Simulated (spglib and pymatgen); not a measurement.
**TiNb$_{6}$Tl$_{2}$O$_{18}$ structure problem**

An unreduced description of a crystal follows.

```
CELL_PARAMETERS angstrom
    -10.56251     3.18169    -2.58377
      6.31160     2.92759     4.52652
     -1.88532    -2.69845   -10.81327
ATOMIC_POSITIONS crystal
  Nb 0.12723 0.87836 0.60120
  Nb 0.95753 0.06946 0.26650
  Nb 0.12753 0.37506 0.09650
  Nb 0.46223 0.57496 0.26620
  Nb 0.46083 0.07566 0.76880
  Nb 0.62983 0.38006 0.59980
  O  0.05023 0.99286 0.30860
  O  0.39413 0.21326 0.98270
  O  0.74043 0.55986 0.98320
  O  0.16963 0.72126 0.18920
  O  0.57673 0.04636 0.57330
  O  0.17013 0.08016 0.54890
  O  0.41133 0.71726 0.67050
  O  0.84423 0.88386 0.87940
  O  0.43433 0.25016 0.71570
  O  0.43343 0.82236 0.28800
  O  0.00593 0.39436 0.28710
  O  0.84373 0.53686 0.53310
  O  0.14813 0.18816 0.14490
  O  0.18773 0.22556 0.87850
  O  0.73953 0.90336 0.32670
  O  0.14903 0.61696 0.57240
  O  0.40993 0.35436 0.30910
  O  0.53153 0.44286 0.55030
  Ti 0.29343 0.22406 0.43240
  Tl 0.97933 0.48616 0.80550
  Tl 0.66653 0.07996 0.11830
```

Determine the space group and list the independent atoms.

Monoclinic, point group 2, Pearson symbol mS54; the primitive cell holds 27 atoms. Sites, in one of the equivalent choices of origin:

Space group C2 (No. 5); a = 13.326 Å, b = 7.686 Å, c = 8.300 Å, α = γ = 90.00°, β = 90.16°

| atom | site | symmetry | x | y | z |
|---|---|---|---|---|---|
| Ti | 2b | 2 | 0.5000 | 0.4980 | 0.5000 |
| Nb | 4c | 1 | 0.0850 | 0.2489 | 0.1528 |
| Nb | 4c | 1 | 0.0845 | 0.7461 | 0.1522 |
| Nb | 4c | 1 | 0.3325 | 0.4967 | 0.1517 |
| Tl | 4c | 1 | 0.1564 | 0.4685 | 0.7031 |
| O | 4c | 1 | 0.2248 | 0.6725 | 0.1618 |
| O | 4c | 1 | 0.2241 | 0.3278 | 0.1611 |
| O | 4c | 1 | 0.0519 | 0.4991 | 0.1620 |
| O | 4c | 1 | 0.0597 | 0.1815 | 0.3642 |
| O | 4c | 1 | 0.0601 | 0.8200 | 0.3628 |
| O | 4c | 1 | 0.1199 | 0.0014 | 0.6371 |
| O | 4c | 1 | 0.4288 | 0.2859 | 0.1019 |
| O | 4c | 1 | 0.0711 | 0.2144 | 0.8969 |
| O | 4c | 1 | 0.1422 | 0.0002 | 0.1027 |

Coordinates from mp-1216944 of the Materials Project (computed, not measured). By spglib and pymatgen, symprec 0.01 Å.
